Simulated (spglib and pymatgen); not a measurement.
Space group I4mm (No. 107); a = b = 4.176 Å, c = 9.784 Å, α = β = γ = 90.00°

```tsv
atom	site	symmetry	x	y	z
Y	2a	4mm	0.0000	0.0000	0.9983
Si	2a	4mm	0.0000	0.0000	0.4143
Si	4b	2mm.	0.0000	0.5000	0.2647
Ir	2a	4mm	0.0000	0.0000	0.6520
```

What layers does a cut along (001) meet, and what is the surface unit cell?

Surface mesh 4.176 Å × 4.176 Å, angle 90.0°, area 17.44 Å². The stacking repeats (up to a lateral shift) every 4.892 Å. Layers (atoms within 0.1 Å grouped), per mesh:

```
layer  height (Å)  atoms  gap to next (Å)
-----  ----------  -----  ---------------
1            0.00     Ir             1.10
2            1.10    Si2             1.46
3            2.57     Si             0.82
4            3.39      Y             1.50
```

Structure: Materials Project mp-1068587, relaxed with DFT. (spglib and pymatgen; tolerance 0.01 Å.)
